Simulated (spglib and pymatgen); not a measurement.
CsLiBr2: tetragonal, a = 5.1812 Å, b = 5.1812 Å, c = 9.9301 Å, α = 90.00°, β = 90.00°, γ = 90.00°.

Problem. Compute d for (213) and (3 3 -1) and their interplanar angle.

Solution. d(213) = 1.898 Å, d(3 3 -1) = 1.212 Å, angle between normals 45.5°; both lie in the zone [-10 11 3].

Problem. Give the spacings of the planes (2 2 -1) and (2 1 -2) and the angle between them.

Solution. d(2 2 -1) = 1.801 Å, d(2 1 -2) = 2.100 Å, angle between normals 22.8°; both lie in the zone [-3 2 -2].

Problem. Compute d for (2 -2 1) and (212) and their interplanar angle.

Solution. d(2 -2 1) = 1.801 Å, d(212) = 2.100 Å, angle between normals 69.0°; both lie in the zone [-5 -2 6].

The structure is the DFT-relaxed one (GGA, GGA+U or r2SCAN) of Materials Project entry mp-23057. (spglib and pymatgen; tolerance 0.01 Å.)
